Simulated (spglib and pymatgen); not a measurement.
Total pair distribution g(r) of the ideal crystal, all pairs weighted alike, broadened by a Gaussian of σ = 0.08 Å:

(r (Å), g(r)): (2.3, 0.00); (2.4, 0.04); (2.5, 0.45); (2.6, 1.23); (2.7, 2.55); (2.8, 5.34); (2.9, 3.93); (3.0, 1.12); (3.1, 0.53); (3.2, 1.11); (3.3, 1.01); (3.4, 0.85); (3.5, 1.34); (3.6, 1.15); (3.7, 0.28); (3.8, 0.02); (3.9, 0.00); (4.0, 0.06); (4.1, 0.55); (4.2, 1.58); (4.3, 1.52); (4.4, 0.86); (4.5, 0.68); (4.6, 0.20); (4.7, 0.17); (4.8, 0.53); (4.9, 1.19); (5.0, 1.94); (5.1, 1.58); (5.2, 1.84); (5.3, 2.39); (5.4, 1.80); (5.5, 1.18); (5.6, 0.58); (5.7, 0.20); (5.8, 0.55); (5.9, 0.78); (6.0, 0.78)

Question: Which structure gives this pair distribution?
A) ZrRh, Pnma (No. 62), a = 6.1594 Å, b = 4.4704 Å, c = 5.2659 Å, α = β = γ = 90.00°
B) ZrSi2, Cmcm (No. 63), a = 3.6835 Å, b = 14.8711 Å, c = 3.6732 Å, α = β = γ = 90.00°
C) ZrRh3, Pm-3m (No. 221), a = b = c = 3.9341 Å, α = β = γ = 90.00°
D) ZrGe, Pnma (No. 62), a = 7.0961 Å, b = 3.9151 Å, c = 5.4127 Å, α = β = γ = 90.00°

Answer: A, ZrRh, Pnma (No. 62), a = 6.1594 Å, b = 4.4704 Å, c = 5.2659 Å, α = β = γ = 90.00°

Other candidates: ZrRh3, DFT-relaxed, Materials Project mp-229; ZrSi2, DFT-relaxed, Materials Project mp-1515; ZrGe, DFT-relaxed, Materials Project mp-1025513.

Structure: Materials Project mp-669917, relaxed with DFT. Analysis: spglib and pymatgen, 0.01 Å.
